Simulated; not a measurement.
## What InAg (Pm-3m) distorts into

Aim: this structure of InAg (Pm-3m) is to be tested for unstable modes, and one is followed downhill.

Main program and level: unnamed code; DFT PBEsol, scalar-relativistic, plane waves, PAW; PAW set soft_1.

## 1. Starting point

Symmetry: Pm-3m, No. 221, cubic system. Conventional cell: a = 3.424 Å, b = 3.424 Å, c = 3.424 Å, α = 90.00°, β = 90.00°, γ = 90.00°. Nearest to In lie 8 Ag at 2.97 Å. Ag has 8 In at 2.97 Å nearest. Farther neighbours are not listed.

## 2. Response at finite wavevector

The cell comes from relaxations at this level that are not shown. Stability and thermal properties need the whole zone. Linear response on a 4×4×4 q mesh gives force constants as far as a supercell of that size would.

Input file input.yaml:

```yaml
crystal:
  lattice:
    - [3.4242816456, 0.0, 0.0]
    - [0.0, 3.4242816456, 0.0]
    - [0.0, 0.0, 3.4242816456]
  atoms:
    - { symbol: In, position: [0.5, 0.5, 0.5] }
    - { symbol: Ag, position: [0.0, 0.0, 0.0] }
kpoints:
  mp_grid: { grid: [12, 12, 12] }
hamiltonian:
  xc: pbesol
  pseudopotentials: { kind: paw, paw: { folder: soft_1 }, xc_functional: pbe }
scf:
  occupations: { method: methfessel_paxton, width: 0.2 }
output:
  eigenvalues: true
phonons:
  method: dfpt
  qmesh: [4, 4, 4]
  temperatures: { t_max: 1000, t_step: 50 }
  qpath:
    path:
      - [[0.0, 0.0, 0.0], [0.0, 0.5, 0.0], [0.5, 0.5, 0.0], [0.0, 0.0, 0.0], [0.5, 0.5, 0.5], [0.0, 0.5, 0.0]]
      - [[0.5, 0.5, 0.5], [0.5, 0.5, 0.0]]
    npoints: 10
```

The run is started by

```bash
$ dft run input.yaml --threads 4 --pin off --max-ram 10240MiB --backend cpu --events-out ev --progress --plain --runs-dir out
```

Numbers of over 12 decimals in the logs are rounded to 6 here.

What it wrote:

```text
Engine: dft, aarch64-unknown-linux-gnu
Pseudopotentials: kind: paw
Pseudopotential: In, paw, valence charge 13, recommended cutoff 420 eV (normal), soft_1/In.paw
Pseudopotential: Ag, paw, valence charge 19, recommended cutoff 420 eV (normal), soft_1/Ag.paw
Functional definition: PBEsol
  exchange = pbesol_x
  correlation = pbesol_c
Crystal: 2 atoms, lattice volume = 40.152 Å³
Basis set: ecut = 420 eV, 751 PW (Γ), exchange–correlation on 48×48×48 points (8 copies of the dense FFT grid, shifted against one another)
Bands: 20, of which v1, the nominal top of the filled ones, is band 16 counted from 1 (15 counted from 0)
Symmetry: 48 space group operations
k-points: 84 of 1728
Non-local potential: In, projectors of the file, l = 0: 2, l = 1: 2, l = 2: 2, l = 3: 1
Non-local potential: Ag, projectors of the file, l = 0: 3, l = 1: 2, l = 2: 2, l = 3: 1
PAW form: soft (Blöchl's): semilocal exchange-correlation on the pseudo side does not see the compensation charge
PAW frozen core: In, regenerated for the run's functional, and the local potential with it (the file was generated under x = pbe(κ = 0.804, μ = 0.219515), c = pbe(β = 0.066725))
PAW frozen core: Ag, regenerated for the run's functional, and the local potential with it (the file was generated under x = pbe(κ = 0.804, μ = 0.219515), c = pbe(β = 0.066725))
PAW one-centre angular grid: In, 590 points (default); XC on 64 Gauss nodes
PAW one-centre angular grid: Ag, 590 points (default); XC on 64 Gauss nodes
Initial density: superposition of atomic densities (chi_scale 0.1, normalization cell, long waves kept (reshape's long-wave potential 0.00 eV rms))
Initial wavefunctions: pseudopotential atomic-orbital guess
Functional: x = pbesol(κ = 0.804, μ = 0.123457), c = pbesol(β = 0.046)
SCF iter   1: F=—  HF=-13048.487160 eV  |F-HF|=—  |Δ(HF+E_count)|=         —  Δρ=8.12e-2  dr2=3.32e0  ethr=3.10e-3  ⟨swp⟩=5.0  Hψ=6921  notcnv=0
preconditioner: auto → Kerker (q_TF=auto, 2.627 Å⁻¹)  [metal: Δε(μ)=0.012 eV  Ē_g=13.422 eV  σ=0.200 eV  W_gap=0.05  n_scr=18 (ndim 8)  ℏωp=28.7 eV  f_vac=0.000  D(μ)=0.82/eV (n_scr^D=6)]
SCF iter   2: F=—  HF=-13047.761769 eV  |F-HF|=—  |Δ(HF+E_count)|=   7.25e-1  S|Δr|=    0.00e0  Δρ=2.03e-2  dr2=1.70e-1  ethr=3.10e-3  ⟨swp⟩=2.0  Hψ=3823  notcnv=0  defer=6
SCF iter   3: F=—  HF=-13047.718738 eV  |F-HF|=—  |Δ(HF+E_count)|=   4.30e-2  S|Δr|=    0.00e0  Δρ=1.10e-2  dr2=4.40e-2  ethr=5.33e-4  ⟨swp⟩=1.0  Hψ=2280  notcnv=0  defer=6
SCF iter   4: F=—  HF=-13047.711029 eV  |F-HF|=—  |Δ(HF+E_count)|=   7.71e-3  S|Δr|=    0.00e0  Δρ=2.47e-3  dr2=1.40e-3  ethr=1.38e-4  ⟨swp⟩=2.4  Hψ=2627  notcnv=0  defer=6
SCF iter   5: F=—  HF=-13047.711089 eV  |F-HF|=—  |Δ(HF+E_count)|=   5.97e-5  S|Δr|=    0.00e0  Δρ=4.00e-4  dr2=3.66e-5  ethr=4.37e-6  ⟨swp⟩=2.2  Hψ=3444  notcnv=0  defer=6
SCF iter   6: F=—  HF=-13047.711097 eV  |F-HF|=—  |Δ(HF+E_count)|=   7.91e-6  S|Δr|=    0.00e0  Δρ=1.44e-4  dr2=6.86e-6  ethr=1.14e-7  ⟨swp⟩=2.1  Hψ=2453  notcnv=0  defer=6
SCF iter   7: F=—  HF=-13047.711102 eV  |F-HF|=—  |Δ(HF+E_count)|=   5.56e-6  S|Δr|=    0.00e0  Δρ=2.31e-5  dr2=2.07e-7  ethr=2.14e-8  ⟨swp⟩=2.1  Hψ=2681  notcnv=0  defer=6
SCF iter   8: F=—  HF=-13047.711095 eV  |F-HF|=—  |Δ(HF+E_count)|=   6.73e-6  S|Δr|=    0.00e0  Δρ=4.37e-6  dr2=6.68e-9  ethr=6.46e-10  ⟨swp⟩=2.1  Hψ=2068  notcnv=0  defer=6
SCF iter   9: F=—  HF=-13047.711095 eV  |F-HF|=—  |Δ(HF+E_count)|=  2.55e-11  S|Δr|=    0.00e0  Δρ=5.24e-7  dr2=1.85e-10  ethr=2.09e-11  ⟨swp⟩=2.0  Hψ=2187  notcnv=0  defer=6
SCF iter  10: F=-13047.711095 eV  HF=-13047.711095 eV  |F-HF|=3.64e-12  |Δ(HF+E_count)|=  4.00e-11  S|Δr|=    0.00e0  Δρ=1.27e-7  dr2=9.46e-12  ethr=1.00e-12  ⟨swp⟩=6.0  Hψ=7283  notcnv=0
SCF 1 converged in 10 iterations: F = -13047.711095 eV  dr2 = 9.46e-12
  greatest PAW one-centre occupation: 1.001 electrons in one spin orbital (limit 2), on the Ag atom at site 1 (counted from 0), in its partial waves of l = 0
Initial density: read from a saved state, or passed on in memory by an earlier SCF of this step, an earlier step, the calling program or the single point that the run made first
iter 1 solved again at ethr=3.46e-9 eV; its pass at ethr=3.10e-3 eV (dr2=1.11e-6 eV) is discarded
SCF iter   1: F=—  HF=-13047.711096 eV  |F-HF|=—  |Δ(HF+E_count)|=         —  Δρ=1.64e-7  dr2=9.29e-12  ethr=3.46e-9  ⟨swp⟩=4.1  Hψ=12377  notcnv=0
eigensolver tolerance schedule: the retry pair's looser diagonalisation over-reported the residual by 119182.81 of it (diagonalisation noise at 0.15 of the residual, at the tolerance the schedule requests for it); recorded, not acted on — ethr = c·dr2/N_el stays at c = 1.0e-1
preconditioner: auto → Kerker (q_TF=auto, 2.627 Å⁻¹)  [metal: Δε(μ)=0.015 eV  Ē_g=13.917 eV  σ=0.200 eV  W_gap=0.06  n_scr=18 (ndim 8)  ℏωp=28.7 eV  f_vac=0.000  D(μ)=0.72/eV (n_scr^D=0)]
SCF iter   2: F=-13047.711095 eV  HF=-13047.711095 eV  |F-HF|=5.46e-12  |Δ(HF+E_count)|=   4.35e-7  S|Δr|=    0.00e0  Δρ=1.18e-7  dr2=7.55e-12  ethr=1.00e-12  ⟨swp⟩=5.9  Hψ=6584  notcnv=0
SCF 2 converged in 2 iterations: F = -13047.711095 eV  dr2 = 7.55e-12
phonons: the bands overlap, so this run is a metal and interpolates without the dipole-dipole term. If the crystal is really an insulator or semiconductor, its LO-TO splitting is missing
NSCF: frozen V_eff on 84 k-points
NSCF: frozen V_eff on 196 k-points
DFPT response loops at q = (0, 0, 0) (fractional): preconditioner auto → Kerker (q_TF=auto, 2.627 Å⁻¹) (partly filled bands, converged f_vac=0.000); β = 1.00, the filter's whole step (`scf.mixing.beta` (0.50) is not read by the response loops under this deck's `scf.mixing.preconditioner`; to damp them name `kerker` or `kerker_dos`, under which they read `scf.mixing.beta`, and type it under 1.00, their step now; both keys bind the ground state too); Broyden in place of MSR1
NSCF: frozen V_eff on 1176 k-points
DFPT response loops at q = (0, 0, 0.25) (fractional): mixed as the last ones told, above
NSCF: frozen V_eff on 686 k-points
DFPT response loops at q = (0, 0, -0.5) (fractional): mixed as the last ones told, above
NSCF: frozen V_eff on 2016 k-points
DFPT response loops at q = (0, 0.25, 0.25) (fractional): mixed as the last ones told, above
NSCF: frozen V_eff on 1176 k-points
DFPT response loops at q = (0, 0.25, -0.5) (fractional): mixed as the last ones told, above
NSCF: frozen V_eff on 686 k-points
DFPT response loops at q = (0, -0.5, -0.5) (fractional): mixed as the last ones told, above
NSCF: frozen V_eff on 1872 k-points
DFPT response loops at q = (0.25, 0.25, 0.25) (fractional): mixed as the last ones told, above
NSCF: frozen V_eff on 2016 k-points
DFPT response loops at q = (0.25, 0.25, -0.5) (fractional): mixed as the last ones told, above
NSCF: frozen V_eff on 1176 k-points
DFPT response loops at q = (0.25, -0.5, -0.5) (fractional): mixed as the last ones told, above
NSCF: frozen V_eff on 392 k-points
DFPT response loops at q = (-0.5, -0.5, -0.5) (fractional): mixed as the last ones told, above
SCF converged after 10 iterations
Stability not checked: this state was not tested for a lower state beside it, because cold or Methfessel-Paxton smearing, or corrected tetrahedra, fill the levels in a way that the test cannot read (fill_not_monotonic; see scf.lower_state_search)
Free energy (F): -13047.711095 eV
Harris-Foulkes:  -13047.711095 eV  (|F-HF|=3.64e-12)
Internal energy: -13047.710535 eV  (E = F + TS)
E sigma→0 (E₀):  -13047.710955 eV
Entropy (-TS):   -0.000560 eV (-0.280 meV/atom)
Fermi energy:    14.507832 eV
--- Per-component energies (eV) ---
  E_band       = -272.808673
  E_kinetic    = 686.081380
  E_local      = -3299.535649  (includes V_loc(G=0)·N_el)
  E_nonlocal   = 362.735573
  E_hartree    = 1522.162171
  E_xc         = -300.587358
  E_vxc        = -291.517599  (∫ρ·V_xc dr)
  E_paw        = -8024.385413  (= ΣΔE_a)
  E_vpaw       = -774.897229  (= ΣTr[D̂ρ^β])
  E_aug_tail   = 0.000526  (compensation charges beyond the density's cutoff)
  E_ewald      = -3994.740408
  E_core_change = 0.558644  (= ΣΔE_core)
  E_smearing   = -0.000560  (= −TS)
  E_closure    = -0.000000  (closes the sum)
  Σ components = -13047.711095   (vs F -13047.711095, Δ=0.00e0)
--- Band table (eV; the first three rows and the last of 84) ---
  k-point 0: bands = [... 12 lower, 9.7781, 9.7781, 9.7781, 17.6137, 17.6137, 17.6137, 20.9086, 22.9390]
  k-point 1: bands = [... 12 lower, 9.7383, 9.7383, 9.7757, 16.7344, 17.7762, 17.7762, 21.3347, 22.9563]
  k-point 2: bands = [... 12 lower, 9.6336, 9.6336, 9.7689, 15.1373, 18.2478, 18.2478, 21.7078, 23.0081]
  k-point 83: bands = [... 12 lower, 10.1511, 10.1511, 13.3587, 16.8134, 16.8134, 16.8134, 16.9907, 16.9907]
--- Phonons (Γ-DFPT): 2 representative perturbations + reference (Σ response iterations 6) ---
  ASR residual: 1.814e-5 → 0.000e0 eV/Å²; symmetrization residual: 7.381e-6 eV/Å²
  ASR residual per site (eV/Å²): 1.26e-5 1.81e-5
  Γ frequencies (cm⁻¹): 0.00 0.00 0.00 105.24 105.24 105.24
--- Phonons (arbitrary-q DFPT): 10 irreducible q on the 4×4×4 mesh ---
  q = [0.0000, 0.0000, 0.0000] (star 1, of the zone-centre solve; hermiticity 6.52e-6, symmetrization 1.57e-11): -0.00 0.00 0.00 105.24 105.24 105.24
  q = [0.0000, 0.0000, 0.2500] (star 6, 4 solved perturbations in 1848 linear systems a pass and spin channel, the states on 588 of 1728 k-point pairs; hermiticity 1.67e-5, symmetrization 8.76e-12): 32.50 32.50 54.86 95.18 95.18 110.65
  q = [0.0000, 0.0000, -0.5000] (star 3, 4 solved perturbations in 1078 linear systems a pass and spin channel, the states on 343 of 1728 k-point pairs; hermiticity 1.80e-9, symmetrization 1.27e-8): 62.58 62.58 73.20 73.20 76.27 113.37
  q = [0.0000, 0.2500, 0.2500] (star 12, 4 solved perturbations in 3108 linear systems a pass and spin channel, the states on 1008 of 1728 k-point pairs; hermiticity 9.38e-6, symmetrization 2.07e-13): -27.06 47.55 67.64 88.47 101.60 121.66
  q = [0.0000, 0.2500, -0.5000] (star 12, 6 solved perturbations on 588 of 1728 k-point pairs; hermiticity 9.22e-6, symmetrization 6.56e-8): 22.27 44.02 71.52 74.35 119.08 130.04
  q = [0.0000, -0.5000, -0.5000] (star 3, 4 solved perturbations in 1078 linear systems a pass and spin channel, the states on 343 of 1728 k-point pairs; hermiticity 1.12e-5, symmetrization 2.62e-11): -47.05 -47.05 71.89 71.90 136.83 136.83
  q = [0.2500, 0.2500, 0.2500] (star 8, 2 solved perturbations on 936 of 1728 k-point pairs; hermiticity 4.25e-6, symmetrization 1.20e-11): 26.61 26.61 54.53 112.11 112.11 115.93
  q = [0.2500, 0.2500, -0.5000] (star 12, 4 solved perturbations in 3108 linear systems a pass and spin channel, the states on 1008 of 1728 k-point pairs; hermiticity 1.19e-5, symmetrization 1.21e-8): -14.68 39.10 64.49 90.44 119.96 124.74
  q = [0.2500, -0.5000, -0.5000] (star 6, 4 solved perturbations in 1848 linear systems a pass and spin channel, the states on 588 of 1728 k-point pairs; hermiticity 1.02e-5, symmetrization 3.81e-9): 9.60 9.60 70.89 91.09 125.94 125.94
  q = [-0.5000, -0.5000, -0.5000] (star 1, 2 solved perturbations on 196 of 1728 k-point pairs; hermiticity 9.52e-10, symmetrization 4.76e-10): 66.48 66.48 66.48 98.80 98.80 98.80
  sum rule: each row above includes the acoustic sum rule's correction from the zone centre's row sums; it moved no ω² by more than (0.21 cm⁻¹)²
  mesh force constants: q→R imaginary residual 4.24e-18; ASR residual 1.814e-5 → 0.000e0 eV/Å²; symmetrization residual 1.332e-15 eV/Å²
  interpolated dispersion: 62 rows × 6 modes
  density of states and harmonic sums: on the 20×20×20 q-mesh, interpolated from the force constants of a 4×4×4 supercell (no non-analytic term)
  largest difference from the sums on the solved wave vectors: F 3.30e-2 eV, S 4.26e-5 and C_V 9.56e-6 eV/K
  zero-point energy: 0.027064 eV/cell   skipped modes (ω ≤ 0): 178, of them read as no rigid motion or as one in doubt: 175 (6.263e-1 modes/cell left out, lowest -47.05 cm⁻¹)   left out of the sums: 1.04e-1 of the cell's modes: C_V's classical limit lies that fraction below 3 k_B per atom; for a crystal, a wire or a layer, F and S can be off by more, and a phonons.interpolated_qmesh denser along its periods is the remedy for the sampling
```

The job ended after 4.8 min (4 threads of Arm Neoverse V1, shared host; peak memory 2.1 GiB; 19 min of CPU time).

The column dr2 measures how far the density is from self-consistency, as an energy; F and HF (Harris–Foulkes) agree once it is small.

This step gave:

- volume per atom: 20.08 Å³
- gap on the k-mesh: 0 eV
- sum-rule residual before enforcement: 1.81e-5 eV/Å²
- lowest frequency on the path: -47.05 cm⁻¹
- point group: m-3m
- highest frequency on the path or at a solved wavevector: 136.8 cm⁻¹
- highest optical mode at the zone centre (no LO-TO term): 105.2 cm⁻¹
- lowest optical zone-centre mode: 105.2 cm⁻¹
- lowest mode on the q mesh (acoustic modes at Γ apart): -47.05 cm⁻¹

Frequencies (cm⁻¹) solved at each irreducible wavevector; negative means imaginary. Frequencies by wavevector, by row:

| q in reciprocal lattice units | star | mode 1 | mode 2 | mode 3 | mode 4 | mode 5 | mode 6 |
| --- | --- | --- | --- | --- | --- | --- | --- |
| 0 0 0 | 1 | 0 | 0 | 0 | 105.2 | 105.2 | 105.2 |
| 0 0 0.25 | 6 | 32.5 | 32.5 | 54.9 | 95.2 | 95.2 | 110.7 |
| 0 0 -0.5 | 3 | 62.6 | 62.6 | 73.2 | 73.2 | 76.3 | 113.4 |
| 0 0.25 0.25 | 12 | -27.1 | 47.5 | 67.6 | 88.5 | 101.6 | 121.7 |
| 0 0.25 -0.5 | 12 | 22.3 | 44 | 71.5 | 74.3 | 119.1 | 130 |
| 0 -0.5 -0.5 | 3 | -47 | -47 | 71.9 | 71.9 | 136.8 | 136.8 |
| 0.25 0.25 0.25 | 8 | 26.6 | 26.6 | 54.5 | 112.1 | 112.1 | 115.9 |
| 0.25 0.25 -0.5 | 12 | -14.7 | 39.1 | 64.5 | 90.4 | 120 | 124.7 |
| 0.25 -0.5 -0.5 | 6 | 9.6 | 9.6 | 70.9 | 91.1 | 125.9 | 125.9 |
| -0.5 -0.5 -0.5 | 1 | 66.5 | 66.5 | 66.5 | 98.8 | 98.8 | 98.8 |

Interpolated from a 4×4×4 q mesh. The phonon branches at the labelled points (cm⁻¹):

| point | branch 1 | branch 2 | branch 3 | branch 4 | branch 5 | branch 6 |
| --- | --- | --- | --- | --- | --- | --- |
| Γ | 0 | 0 | 0 | 105 | 105 | 105 |
| halfway | 32 | 32 | 55 | 95 | 95 | 111 |
| X | 63 | 63 | 73 | 73 | 76 | 113 |
| halfway | 22 | 44 | 72 | 74 | 119 | 130 |
| M | -47 | -47 | 72 | 72 | 137 | 137 |
| halfway | -27 | 48 | 68 | 88 | 102 | 122 |
| Γ | 0 | 0 | 0 | 105 | 105 | 105 |
| halfway | 27 | 27 | 54 | 112 | 112 | 116 |
| R | 66 | 66 | 66 | 99 | 99 | 99 |
| halfway | -15 | 39 | 64 | 90 | 120 | 125 |
| X | 63 | 63 | 73 | 73 | 76 | 113 |
| jump to R | 66 | 66 | 66 | 99 | 99 | 99 |
| halfway | 10 | 10 | 71 | 91 | 126 | 126 |
| M | -47 | -47 | 72 | 72 | 137 | 137 |

The phonon branches as a text plot (rows in cm⁻¹):

```
    133 |           *******                                   ***
    125 |         ***     ****           ***       ****      *
    118 |        *            *         *   *     **** **  **
    110 |  ******  *       **  **   ******** *   *    *  *
    102 |***      *          *  ****   *    *****      *  *
     95 |   **                **    ***          ***       ***
     87 |     *  *         ***                      **  *
     79 |      **        **                           ** *    **
     72 |      ***********    *      **                 ** ******
     64 |    ** ***       *  *         *     **************
     56 |   *  *  **       **  *        *   **        **
     49 |     *   *          *      *      *     *   * *
     41 |  * *            *     *        ** *     * *      *
     33 |   *      **         *          ***      **  *     *
     26 | *                    *   *    *
     18 |  *                    **     *
     10 |**                      *                 * *       *
      3 |*                        **
     -5 |                        *  ***
    -13 |            *   *      *                   *
    -20 |           *          *
    -28 |                  ****
    -36 |            **  **                                   *
    -43 |             ***                                      **
         Γ      X      M          Γ            R        X|R     M
```

Symmetry leaves 10 wavevectors to solve. The lowest mode among them, the acoustic zeros apart, lies at q = (0, -0.5, -0.5) and is imaginary, 47.0i cm⁻¹, so the energy falls along it.

## 3. The mode frozen in, largest atomic shift 0 Å

The mode followed lies at q = (0, 0.25, 0.25) with frequency 27.1i cm⁻¹, one of the unstable modes though not the softest. At small amplitude the distorted cell has space group no. 51 by a symmetry search on the positions. The undistorted cell that holds it gives the zero of energy on the same k mesh.

System of this step: InAg. The structure is cubic, space group Pm-3m (No. 221). Conventional cell: a = 3.424 Å, b = 3.424 Å, c = 3.424 Å, α = 90.00°, β = 90.00°, γ = 90.00°. Nearest to In lie 8 Ag at 2.97 Å. Nearest to Ag lie 8 In at 2.97 Å. Farther neighbours are not listed.

input.yaml, the sections that differ from step 2:

```yaml
crystal:
  lattice:
    - [3.4242816456, 0.0, 0.0]
    - [0.0, 3.4242816456, -3.4242816456]
    - [0.0, 6.8485632912, 6.8485632912]
  atoms:
    - { symbol: In, position: [0.5, 0.0, 0.25] }
    - { symbol: In, position: [0.5, 0.5, 0.5] }
    - { symbol: In, position: [0.5, 0.0, 0.75] }
    - { symbol: In, position: [0.5, 0.5, 0.0] }
    - { symbol: Ag, position: [0.0, 0.0, 0.5] }
    - { symbol: Ag, position: [0.0, 0.5, 0.75] }
    - { symbol: Ag, position: [0.0, 0.0, 0.0] }
    - { symbol: Ag, position: [0.0, 0.5, 0.25] }
kpoints:
  mp_grid: { grid: [10, 8, 4] }
output:
  forces: true
  stress: true
  eigenvalues: true
# hamiltonian, scf: as in step 2
# phonons: removed
```

What it wrote:

```text
[...]
Crystal: 8 atoms, lattice volume = 160.608 Å³
Basis set: ecut = 420 eV, 3103 PW (Γ), exchange–correlation on 48×72×144 points (8 copies of the dense FFT grid, shifted against one another)
Bands: 77, of which v1, the nominal top of the filled ones, is band 64 counted from 1 (63 counted from 0)
Symmetry: 32 space group operations
[...]
k-points: 90 of 320
[...]
k-point 0: bands = [... 60 lower, 11.8031, 13.3851, 14.3649, 14.3649, 14.7805, 14.7805, 14.7948, 17.6124, ... 9 higher]
  k-point 1: bands = [... 60 lower, 12.0491, 13.4405, 13.8231, 14.3823, 15.3698, 15.3700, 15.4878, 17.0855, ... 9 higher]
  k-point 2: bands = [... 60 lower, 12.6459, 12.6459, 14.1108, 14.1108, 16.1704, 16.1704, 16.3820, 16.3820, ... 9 higher]
  k-point 89: bands = [... 60 lower, 11.7948, 11.7948, 11.7948, 11.7948, 14.7445, 14.7445, 14.7445, 14.7445, ... 9 higher]
[key lines of the parts left out:]
SCF converged after 8 iterations
Free energy (F): -52190.841412 eV
Fermi energy:    14.517950 eV
P = ⅓ Tr σ = -0.0567 GPa (-0.567 kbar)
```

Wall time 16 s (4 threads); peak memory 1 GiB; 62 s of CPU time.

Numbers from this step:

| Item | Value |
| --- | --- |
| pressure | -0.05667 GPa |
| energy from the undistorted cell | 0 meV/atom |

The run ends at a pressure of -0.06 GPa.

[end of part 1 of 3]

[Logs are printed without paths, hosts, clocks, repeated set-up lines and the standing remarks that a program may print on its own settings, such as how far it seeks lower states.]

[Hosts, paths, dates, database ids (printed as entryN), source tags and the programs' standing remarks are cut or masked in the printed files.]
